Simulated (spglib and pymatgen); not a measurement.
TaZn₂: one structure

A powder of TaZn2 is hexagonal.

Simulated powder pattern, Cu Kα1, λ = 1.54056 Å (kinematic, ideal powder, no thermal factors, no anomalous dispersion; the 18 strongest lines at most, above 1 %, up to 2θ = 90°):

```
2θ (°)  I/Imax (%)
------  ----------
21.22           12
34.56           21
35.89           69
39.31           82
42.07           22
42.46          100
43.22           45
44.37           14
61.06          8.1
63.65          8.6
64.50           13
66.79           32
69.02           24
72.89           21
76.07           24
78.52          8.5
84.01          8.0
89.18           17
```

Question: What lattice and cell parameters give these lines?

Answer: Centring P, a = b = 5.000 Å, c = 16.189 Å, α = β = 90.00°, γ = 120.00°. Lines: 21.22° (1 0 -1 1), 34.56° (1 0 -1 5), 35.89° (1 1 -2 0), 39.31° (1 0 -1 6), 42.07° (2 0 -2 1), 42.46° (1 1 -2 4), 43.22° (2 0 -2 2), 44.37° (1 0 -1 7), 61.06° (1 0 -1 10), 63.65° (2 1 -3 5), 64.50° (3 0 -3 0), 66.79° (2 1 -3 6), 69.02° (3 0 -3 4), 72.89° (2 0 -2 10), 76.07° (2 2 -4 0), 78.52° (2 0 -2 11), 84.01° (2 1 -3 10), 89.18° (3 1 -4 6). The structure behind the pattern has space group P6₃/mmc (No. 194); the lines alone need not fix it.

The structure is the DFT-relaxed one (GGA, GGA+U or r2SCAN) of Materials Project entry mp-862679. Worked out with spglib and pymatgen to 0.01 Å.
